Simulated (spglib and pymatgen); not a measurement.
**Ba₂TmTaO₆ in Fm-3m**

Space group Fm-3m (No. 225); a = 8.468 Å, b = 8.468 Å, c = 8.468 Å, α = 90.00°, β = 90.00°, γ = 90.00°

```
atom  site  symmetry       x       y       z
----  ----  --------  ------  ------  ------
Ba      8c      -43m  0.2500  0.2500  0.2500
Tm      4b      m-3m  0.5000  0.5000  0.5000
Ta      4a      m-3m  0.0000  0.0000  0.0000
O      24e      4m.m  0.0000  0.0000  0.2378
```

Task: List all atoms of the conventional cell.

Result: 40 atoms, in fractional coordinates:

```json
[
 {"atom": "Ba", "x": "0.2500", "y": "0.2500", "z": "0.2500"},
 {"atom": "Ba", "x": "0.2500", "y": "0.2500", "z": "0.7500"},
 {"atom": "Ba", "x": "0.2500", "y": "0.7500", "z": "0.2500"},
 {"atom": "Ba", "x": "0.2500", "y": "0.7500", "z": "0.7500"},
 {"atom": "Ba", "x": "0.7500", "y": "0.2500", "z": "0.2500"},
 {"atom": "Ba", "x": "0.7500", "y": "0.2500", "z": "0.7500"},
 {"atom": "Ba", "x": "0.7500", "y": "0.7500", "z": "0.2500"},
 {"atom": "Ba", "x": "0.7500", "y": "0.7500", "z": "0.7500"},
 {"atom": "Tm", "x": "0.0000", "y": "0.0000", "z": "0.5000"},
 {"atom": "Tm", "x": "0.0000", "y": "0.5000", "z": "0.0000"},
 {"atom": "Tm", "x": "0.5000", "y": "0.0000", "z": "0.0000"},
 {"atom": "Tm", "x": "0.5000", "y": "0.5000", "z": "0.5000"},
 {"atom": "Ta", "x": "0.0000", "y": "0.0000", "z": "0.0000"},
 {"atom": "Ta", "x": "0.0000", "y": "0.5000", "z": "0.5000"},
 {"atom": "Ta", "x": "0.5000", "y": "0.0000", "z": "0.5000"},
 {"atom": "Ta", "x": "0.5000", "y": "0.5000", "z": "0.0000"},
 {"atom": "O", "x": "0.0000", "y": "0.0000", "z": "0.2378"},
 {"atom": "O", "x": "0.0000", "y": "0.0000", "z": "0.7622"},
 {"atom": "O", "x": "0.0000", "y": "0.2378", "z": "0.0000"},
 {"atom": "O", "x": "0.0000", "y": "0.2622", "z": "0.5000"},
 {"atom": "O", "x": "0.0000", "y": "0.5000", "z": "0.2622"},
 {"atom": "O", "x": "0.0000", "y": "0.5000", "z": "0.7378"},
 {"atom": "O", "x": "0.0000", "y": "0.7378", "z": "0.5000"},
 {"atom": "O", "x": "0.0000", "y": "0.7622", "z": "0.0000"},
 {"atom": "O", "x": "0.2378", "y": "0.0000", "z": "0.0000"},
 {"atom": "O", "x": "0.2378", "y": "0.5000", "z": "0.5000"},
 {"atom": "O", "x": "0.2622", "y": "0.0000", "z": "0.5000"},
 {"atom": "O", "x": "0.2622", "y": "0.5000", "z": "0.0000"},
 {"atom": "O", "x": "0.5000", "y": "0.0000", "z": "0.2622"},
 {"atom": "O", "x": "0.5000", "y": "0.0000", "z": "0.7378"},
 {"atom": "O", "x": "0.5000", "y": "0.2378", "z": "0.5000"},
 {"atom": "O", "x": "0.5000", "y": "0.2622", "z": "0.0000"},
 {"atom": "O", "x": "0.5000", "y": "0.5000", "z": "0.2378"},
 {"atom": "O", "x": "0.5000", "y": "0.5000", "z": "0.7622"},
 {"atom": "O", "x": "0.5000", "y": "0.7378", "z": "0.0000"},
 {"atom": "O", "x": "0.5000", "y": "0.7622", "z": "0.5000"},
 {"atom": "O", "x": "0.7378", "y": "0.0000", "z": "0.5000"},
 {"atom": "O", "x": "0.7378", "y": "0.5000", "z": "0.0000"},
 {"atom": "O", "x": "0.7622", "y": "0.0000", "z": "0.0000"},
 {"atom": "O", "x": "0.7622", "y": "0.5000", "z": "0.5000"}
]
```

Coordinates from mp-1206029 of the Materials Project (computed, not measured). By spglib and pymatgen, symprec 0.01 Å.
